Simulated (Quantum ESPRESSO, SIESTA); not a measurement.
A Quantum ESPRESSO input for a self-consistent single point of SrCa₃ (P1, 4 atoms in the cell) (DFT, LDA (PZ), plane waves, GBRV 1.5 ultrasoft (LDA) pseudopotentials):

```fortran
&control
    calculation = 'scf',
    prefix = 'srca3',
    outdir = './work',
    pseudo_dir = './',
    tprnfor = .true.,
    tstress = .true.,
/
&system
    ibrav = 0,
    nat = 4,
    ntyp = 2,
    ecutwfc = 40,
    ecutrho = 200,
    occupations = 'smearing',
    smearing = 'gauss',
    degauss = 0.0147,
/
&electrons
    conv_thr = 1.0d-10,
/
ATOMIC_SPECIES
Sr    87.6200  sr_lda_v1.uspp.F.UPF
Ca    40.0780  ca_lda_v1.uspp.F.UPF
ATOMIC_POSITIONS alat
Sr   -0.0051378379    0.0001880904    0.0017677669
Ca    0.3585512213    0.3456705642    0.3518733049
Ca    1.0570624125    1.0626167362    1.0568778576
Ca    0.7108445476    0.7128449527    0.7108014141
K_POINTS automatic
3 3 3  0 0 0
CELL_PARAMETERS bohr
   0.0000000000     8.5375464153     8.5375464153
   8.5375464153     0.0000000000     8.5375464153
   8.5375464153     8.5375464153     0.0000000000
```

Q: Translate this input to SIESTA.

A: One input that does it (others would too):

```
# files in the folder: Sr.psml Ca.psml (PseudoDojo LDA standard)
SystemName  SrCa3
SystemLabel SrCa3

NumberOfAtoms                4
NumberOfSpecies              2
%block ChemicalSpeciesLabel
  1 38 Sr
  2 20 Ca
%endblock ChemicalSpeciesLabel
LatticeConstant              1.0 Bohr
%block LatticeVectors
     0.000000000    8.537546415    8.537546415
     8.537546415    0.000000000    8.537546415
     8.537546415    8.537546415    0.000000000
%endblock LatticeVectors
AtomicCoordinatesFormat      ScaledCartesian
%block AtomicCoordinatesAndAtomicSpecies
    -0.062033812    0.002270987    0.021343866  1
     4.329116586    4.173596640    4.248487997  2
    12.762880587   12.829943014   12.760652287  2
     8.582675886    8.606828604    8.582155095  2
%endblock AtomicCoordinatesAndAtomicSpecies

XC.functional                LDA
XC.authors                   PW92
PAO.BasisSize                TZP
PAO.EnergyShift              0.005 Ry
MeshCutoff                   350 Ry
%block kgrid.MonkhorstPack
    3   0   0  0.0
    0   3   0  0.0
    0   0   3  0.0
%endblock kgrid.MonkhorstPack
OccupationFunction           MP
OccupationMPOrder            0
ElectronicTemperature        2320.9 K

MaxSCFIterations             150
SCF.Mixer.Method             Broyden
SCF.Mixer.Weight             0.25
SCF.Mixer.History            8
SCF.DM.Tolerance             1.0E-04
Diag.ParallelOverK           true
WriteForces                  true
Charge.Mulliken              end
```

Basis, cutoffs, solver keys and any potentials are the target program's own. This input uses DFT, LDA PW92, numerical atomic orbitals TZP, PseudoDojo LDA standard norm-conserving potentials (rewritten from UPF to PSML). LDA parametrisations can differ slightly between programs.

The starting cell comes from a database of computed structures (which also holds hypothetical and non-ambient phases and stackings), without a prior relaxation at this level. Its atoms were displaced at random from the sites of space group no. 225.
